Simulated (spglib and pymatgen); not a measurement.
## PrNiSnH₂: one structure

A powder of PrNiSnH2 is hexagonal.

Simulated powder pattern, Ag Kα, λ = 0.560885 Å (kinematic, ideal powder, no thermal factors, no anomalous dispersion; the 18 strongest lines at most, above 1 %, up to 2θ = 30°):

```
2θ (°)  I/Imax (%)
------  ----------
7.51           1.5
8.42           3.9
9.22           6.1
11.29          100
14.09          2.5
14.61           51
15.05           15
17.27          1.5
17.30          1.3
18.50           26
21.03           35
22.72          1.2
23.65           25
24.21           12
25.44          9.8
28.39          7.1
29.46          6.0
29.69           12
```

Assign Miller indices and find the cell.

Centring P, a = b = 4.4113 Å, c = 8.5663 Å, α = β = 90.00°, γ = 120.00°. Lines: 7.51° (0002), 8.42° (1 0 -1 0), 9.22° (1 0 -1 1), 11.29° (1 0 -1 2), 14.09° (1 0 -1 3), 14.61° (1 1 -2 0), 15.05° (0004), 17.27° (1 0 -1 4), 17.30° (2 0 -2 1), 18.50° (2 0 -2 2), 21.03° (1 1 -2 4), 22.72° (2 1 -3 1), 23.65° (2 1 -3 2), 24.21° (1 0 -1 6), 25.44° (3 0 -3 0), 28.39° (2 0 -2 6), 29.46° (2 2 -4 0), 29.69° (3 0 -3 4). The structure behind the pattern has space group P6₃/mmc (No. 194); the lines alone need not fix it.

Coordinates from mp-510581 of the Materials Project (computed, not measured). By spglib and pymatgen, symprec 0.01 Å.
